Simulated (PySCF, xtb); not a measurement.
C3H8ClFSi, SMILES C[Si@H](F)CCCl. One conformer was computed; it need not be the lowest.

Harmonic wavenumbers (cm⁻¹) from GFN2-xTB (xtb) at its own minimum, in rising order: 27, 70, 109, 150, 176, 199, 250, 381, 618, 644, 656, 671, 755, 773, 805, 834, 859, 930, 1057, 1106, 1170, 1265, 1294, 1377, 1450, 1464, 1477, 1483, 2324, 2968, 2975, 2985, 2990, 3034, 3052, 3054.

### Question
What does ωB97X-D3(BJ)/def2-SVP in PySCF give at its own minimum? (The exact figures need the calculation; the answer reports its results.)

### Answer
49, 85, 154, 180, 182, 240, 289, 397, 622, 674, 717, 736, 765, 783, 846, 901, 929, 959, 1038, 1134, 1207, 1290, 1310, 1333, 1423, 1438, 1443, 1487, 2268, 3066, 3071, 3114, 3134, 3166, 3175, 3183. Paired by order, the mean absolute difference is 49 cm⁻¹ and the zero-point energies are 64.9 and 66.9 kcal/mol.
